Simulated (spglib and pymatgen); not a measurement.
Simulated powder pattern, Cu Kα1, λ = 1.54056 Å (kinematic, ideal powder, no thermal factors, no anomalous dispersion; the 14 strongest lines at most, above 1 %, up to 2θ = 90°):

```
2θ (°)  I/Imax (%)
------  ----------
23.57           18
34.30          100
41.44           51
48.23          2.9
50.33          9.6
54.85           26
56.30          3.7
65.43          2.4
67.17           24
71.01           24
72.27          1.8
75.59          8.3
84.10          7.5
86.89          2.4
```

Problem. Pick the candidate that matches the pattern.
A. DyZnGa, P6₃/mmc (No. 194), a = b = 4.3543 Å, c = 7.2454 Å, α = β = 90.00°, γ = 120.00°
B. ZnGa11Co4, P2/m (No. 10), a = 6.1813 Å, b = 6.3145 Å, c = 6.2408 Å, α = γ = 90.00°, β = 90.09°
C. Zn(GaTe2)2, I-4 (No. 82), a = b = 6.0137 Å, c = 11.9234 Å, α = β = γ = 90.00°
D. DyZnPd, P-62m (No. 189), a = b = 7.2181 Å, c = 3.8553 Å, α = β = 90.00°, γ = 120.00°

Solution. A, DyZnGa, P6₃/mmc (No. 194), a = b = 4.3543 Å, c = 7.2454 Å, α = β = 90.00°, γ = 120.00°

Other candidates: ZnGa11Co4, DFT-relaxed, Materials Project mp-1215609; Zn(GaTe2)2, DFT-relaxed, Materials Project mp-15777; DyZnPd, DFT-relaxed, Materials Project mp-1078837.

Structure: Materials Project mp-1018682, relaxed with DFT. Worked out with spglib and pymatgen to 0.01 Å.
